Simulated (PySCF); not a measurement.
Gas-phase reaction: 2 SiHF + O2 ⇌ SiF2(OH)2 + Si

Method: PySCF energies (xtb for GFN2) plus ideal-gas RRHO corrections (1 bar). † marks an energy on the PBE0/def2-TZVP geometry and frequencies; other levels use their own. CCSD(T) freezes the core. 6-31G* has spherical d functions here. Open shells (unrestricted): O2 (multiplicity 3), Si (multiplicity 3, electronic degeneracy 9); the rest are closed-shell singlets. GFN2 has no spin-polarisation term. Spin-orbit splitting is ignored; it lowers the true energy and changes the entropy of Si. B3LYP is the form with VWN-RPA correlation. No R ln 2 is added for the mirror-image form of SiF2(OH)2. SiHF, SiF2(OH)2: computed as isolated molecules; such fragments, hydroxides, amides, oligomers or adducts are transient or little studied in the gas. CCSD(T) isn't extrapolated to the basis-set limit; its ΔH°(298 K) is -640.8 kJ in def2-SVP and -711.1 kJ in def2-TZVPP. The harmonic model lacks anharmonicity and excited electronic states, which grow with temperature; levels with a mode under 35 cm⁻¹ are left out. Internal rotation in SiF2(OH)2 is treated as a harmonic vibration of one conformer, which makes the entropy rough.

| level | ΔE electronic, kJ | ΔH°(298 K), kJ | ΔS°(298 K), J/K | ΔG°(1400 K), kJ |
|---|---|---|---|---|
| B3LYP/6-31G* | -632 | -600 | -188 | -355 |
| B3LYP/def2-TZVP† | -676 | -643 | -189 | -396 |
| BLYP/def2-TZVP† | -623 | -589 | -189 | -343 |
| CCSD(T)/def2-TZVPP† | -745 | -711 | -189 | -464 |
| GFN2-xTB | -763 | -733 | -181 | -498 |
| HF/def2-TZVP† | -761 | -728 | -189 | -481 |
| r2SCAN/def2-TZVP† | -727 | -693 | -189 | -446 |
| LDA/def2-TZVP† | -731 | -697 | -189 | -451 |
| ωB97X-V/def2-TZVP† | -695 | -662 | -189 | -415 |
ΔH° is lowest at GFN2-xTB and highest at BLYP/def2-TZVP†. No reference value is set beside these.
